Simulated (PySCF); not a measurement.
CH6AlAsF2 (SMILES [AsH3].[CH3][Al]([F])[F]), singlet, at a GFN2-xTB geometry (such geometries of metal compounds can be far from the true shape), atoms displaced at random by about 0.08 Å a coordinate. Base run: B3LYP/STO-3G, gradient run with PySCF.

Input for PySCF:
```python
from pyscf import gto, scf, dft

mol = gto.M(
    atom='''
Al   -0.137377    0.559922    1.043975
F     1.265185    0.712399    1.150144
F    -0.995568   -0.600598    1.804077
C    -1.270588    2.201324    0.456580
H    -1.467495    2.848948    1.086593
H    -2.456505    1.938300   -0.070383
H    -0.960047    2.585207   -0.494971
As    0.290589   -0.796429   -0.956950
H     1.250238   -1.688270   -0.653242
H     1.427208   -0.046118   -1.820244
H     0.021961   -1.693334   -2.404095
''',
    basis='sto-3g',
    charge=0,
    spin=0,
    verbose=3,
)

mf = dft.RKS(mol)
mf.xc = 'b3lyp'
mf.kernel()
g = mf.nuc_grad_method()
grad = g.kernel()
```

The coordinate followed is z of atom 8.

Each row names what was changed in the base input (with any setting that the change needs).

```tsv
change	dE/dx (Eh/bohr)	net force (Eh/bohr)
base	0.146732	0.000296
grids.level = 5; grid_response = on	0.146753	0.000000
finite difference step (bohr) = 1e-5; conv_tol = 1e-11	0.146750	-
grids.level = 1; grid_response = off	0.146271	0.001340
finite difference step (bohr) = 0.2; conv_tol = 1e-11	0.145625	-
density fitting = on; auxbasis_response = off	0.146711	0.002178
conv_tol = 1e-11	0.146732	0.000296
conv_tol = 1e-6	0.146735	0.000296
finite difference step (bohr) = 1e-4; conv_tol = 1e-11	0.146750	-
density fitting = on	0.146703	0.000296
finite difference step (bohr) = 1e-3; conv_tol = 1e-11	0.146749	-
finite difference step (bohr) = 0.01; conv_tol = 1e-11	0.146747	-
```

The net force is zero for an exact gradient.
